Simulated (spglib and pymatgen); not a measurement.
Space group P2₁/c (No. 14); a = 6.859 Å, b = 15.630 Å, c = 10.590 Å, α = γ = 90.00°, β = 90.61°

```json
[
 {"atom": "Ba", "site": "4e", "symmetry": "1", "x": "0.2353", "y": "0.2798", "z": "0.4511"},
 {"atom": "Ba", "site": "4e", "symmetry": "1", "x": "0.7650", "y": "0.4392", "z": "0.1765"},
 {"atom": "Dy", "site": "4e", "symmetry": "1", "x": "0.7176", "y": "0.1272", "z": "0.2183"},
 {"atom": "Cl", "site": "4e", "symmetry": "1", "x": "0.3712", "y": "0.0707", "z": "0.1236"},
 {"atom": "Cl", "site": "4e", "symmetry": "1", "x": "0.0131", "y": "0.6050", "z": "0.0856"},
 {"atom": "Cl", "site": "4e", "symmetry": "1", "x": "0.2052", "y": "0.4598", "z": "0.2875"},
 {"atom": "Cl", "site": "4e", "symmetry": "1", "x": "0.2088", "y": "0.8605", "z": "0.0285"},
 {"atom": "Cl", "site": "4e", "symmetry": "1", "x": "0.0117", "y": "0.7574", "z": "0.3018"},
 {"atom": "Cl", "site": "4e", "symmetry": "1", "x": "0.5005", "y": "0.2723", "z": "0.2052"},
 {"atom": "Cl", "site": "4e", "symmetry": "1", "x": "0.4992", "y": "0.1044", "z": "0.4290"}
]
```

Primitive lattice vectors (Å):
```
 6.8592   0.0000   0.0000
 0.0000  15.6305   0.0000
-0.1120   0.0000  10.5894
```

Task: Give the reciprocal lattice vectors (with 2π) and the volume of the Brillouin zone.

Result: rows in 1/Å:
```
0.9160  0.0000  0.0097
0.0000  0.4020  0.0000
0.0000  0.0000  0.5933
```

Zone volume 0.2185 Å⁻³.

Task: Reduce the Γ-centred 4×2×2 Monkhorst–Pack mesh by symmetry and time reversal: how many points are left?

Result: 12 of 16.

Structure: Materials Project mp-1214746, relaxed with DFT. By spglib and pymatgen, symprec 0.01 Å.
